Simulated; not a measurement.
Species: H$_{4}$Si$_{2}$, SMILES `[SiH2]=[SiH2]` with one electron added (charge -1, multiplicity 2).

Question: Give a relaxed geometry from the program with CAM-B3LYP-D3(BJ)/def2-TZVP.

Answer: the end point of this relaxation (outside a Z-matrix the atoms follow the SMILES, hydrogens last).
Z-matrix (Å, degrees):
```
Si
H 1 1.5155
H 1 1.5155 2 99.29
Si 1 2.3270 2 105.72 3 109.35
H 4 1.5155 1 105.72 2 180.00
H 4 1.5155 5 99.29 1 109.35
```
